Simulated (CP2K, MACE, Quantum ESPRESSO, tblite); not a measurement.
# Bulk modulus two ways: SrTiO3/SrZrO3 superlattice along [001] (80 atoms), QE, PBE

The cell holds 80 atoms (16 Sr, 4 Ti, 48 O and 12 Zr). Recipe: cubic perovskite lattice with in-plane constant 4.1 Å; 1 period of SrTiO3 and 3 of SrZrO3 along [001], 2 x 2 in-plane cells; the two parts stretched along z by 0.9207 and 1.0; every coordinate displaced by a Gaussian of 0.03 Å. Then the atoms were relaxed with MACE MP-0b3 medium in the fixed cell.

Calculated with Quantum ESPRESSO 7.5: PBE; plane waves, SSSP efficiency, 60/480 Ry; k-points Γ. The cell is scaled evenly by ±3 % in volume, and MACE MP-0b3 medium relaxes the atoms at each volume before the single point.

```
volume (Å³/atom)  energy less the middle row's (meV/atom)  pressure (GPa)
          13.106                                   14.179           7.285
          13.511                                    0.000           2.410
          13.916                                   -2.582          -1.869
```

**Question.** Find the bulk modulus at the middle volume from the pressures and from the energies, and check the printed pressure against the slope of the energy (1 meV/Å³ = 0.16022 GPa).

**Working.**

The step is h = 0.4053 Å³. From pressures: B = −V dP/dV = 13.511 × (7.285 − (-1.869)) / (2 × 0.4053) = 153 GPa.

From energies: B = V d²E/dV² = 13.511 × (14.179 + (-2.582)) / 0.4053² = 953.7 meV/Å³ = 153 GPa.

Slope: P = −dE/dV = −(-2.582 − (14.179)) / (2 × 0.4053) = 20.7 meV/Å³ = 3.31 GPa, against 2.41 GPa printed.

The two moduli agree within 0 %.

A central difference over ±3 % overstates P by about B(1 + B′)(0.03)²/6, some 0.11 GPa for B′ = 4, which is small against the gap found. The atoms follow MACE MP-0b3 medium, so this level's forces do work along the path, which enters the energies but not the printed pressures. A stress printed at a finite cutoff holds the number of plane waves fixed and tends to come out low, which is the sign found here.

Limits: three points, a static cell at zero temperature, the cell shape held; the modulus is that at 2.4 GPa, not at zero pressure.

Wall times in the study that this comes from, which may hold more runs than are used here (Sr4Zr3TiO12, 80 atoms), on shared hosts:

| program | run | level | k-mesh | basis | hardware | runs | wall time |
| --- | --- | --- | --- | --- | --- | --- | --- |
| Quantum ESPRESSO's pw.x | SCF | PBE | 1×1×1 | – | 2 MPI ranks of AMD EPYC 9R14 (Zen 4) | 3 | 12 to 13 min each |

[Logs are printed without paths, hosts, clocks, repeated set-up lines and the standing remarks that a program may print on its own settings, such as how far it seeks lower states.]

[Hosts, paths, dates, database ids (printed as entryN), source tags and the programs' standing remarks are cut or masked in the printed files.]
